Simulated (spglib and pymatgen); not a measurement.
EuSn structure problem

```cif
data_Eu4Sn4
_chemical_formula_sum 'Eu4 Sn4'
_space_group_name_H-M_alt 'Cmcm'
_space_group_IT_number 63
_space_group_name_Hall '-C 2c 2'
_cell_length_a 4.93057
_cell_length_b 11.84203
_cell_length_c 4.45639
_cell_angle_alpha 90.000
_cell_angle_beta 90.000
_cell_angle_gamma 90.000
loop_
_space_group_symop_operation_xyz
  'x, y, z'
  '-x, -y, -z'
  '-x, -y, z+1/2'
  'x, y, -z+1/2'
  'x, -y, -z'
  '-x, y, z'
  '-x, y, -z+1/2'
  'x, -y, z+1/2'
  'x+1/2, y+1/2, z'
  '-x+1/2, -y+1/2, -z'
  '-x+1/2, -y+1/2, z+1/2'
  'x+1/2, y+1/2, -z+1/2'
  'x+1/2, -y+1/2, -z'
  '-x+1/2, y+1/2, z'
  '-x+1/2, y+1/2, -z+1/2'
  'x+1/2, -y+1/2, z+1/2'
loop_
_atom_site_label
_atom_site_type_symbol
_atom_site_symmetry_multiplicity
_atom_site_Wyckoff_symbol
_atom_site_fract_x
_atom_site_fract_y
_atom_site_fract_z
_atom_site_occupancy
Eu1 Eu 4 c 0.00000 0.13523 0.75000 1
Sn1 Sn 4 c 0.00000 0.58094 0.25000 1
```

Question: Which lines does a powder of this crystal give with Cu Kα radiation (λ = 1.54184 Å)?

Answer: Simulated powder pattern, Cu Kα, λ = 1.54184 Å (kinematic, ideal powder, no thermal factors, no anomalous dispersion; the 30 strongest lines at most, above 1 %, up to 2θ = 90°):

| 2θ (°) | I/Imax (%) | hkl |
|---|---|---|
| 14.96 | 7.1 | (020) |
| 25.01 | 5.4 | (021) |
| 28.02 | 100 | (111) |
| 28.98 | 27 | (130) |
| 30.19 | 28 | (040) |
| 35.42 | 76 | (131) |
| 36.44 | 18 | (041) |
| 36.45 | 31 | (200) |
| 40.48 | 23 | (002) |
| 47.21 | 4.0 | (151) |
| 48.02 | 15 | (240) |
| 50.55 | 12 | (132) |
| 50.58 | 7.6 | (061) |
| 51.32 | 13 | (042) |
| 52.49 | 12 | (241) |
| 55.60 | 18 | (202) |
| 57.60 | 14 | (170) |
| 60.55 | 11 | (311) |
| 61.58 | 3.5 | (171) |
| 63.93 | 7.5 | (261) |
| 64.57 | 13 | (242) |
| 64.92 | 13 | (331) |
| 66.17 | 8.6 | (113) |
| 66.57 | 4.1 | (081) |
| 70.36 | 9.9 | (133) |
| 72.76 | 14 | (172) |
| 78.34 | 5.1 | (281) |
| 81.68 | 5.1 | (370) |
| 84.69 | 4.0 | (0 10 1) |
| 89.27 | 4.0 | (313) |

Coordinates from mp-567833 of the Materials Project (computed, not measured). Analysis: spglib and pymatgen, 0.01 Å.
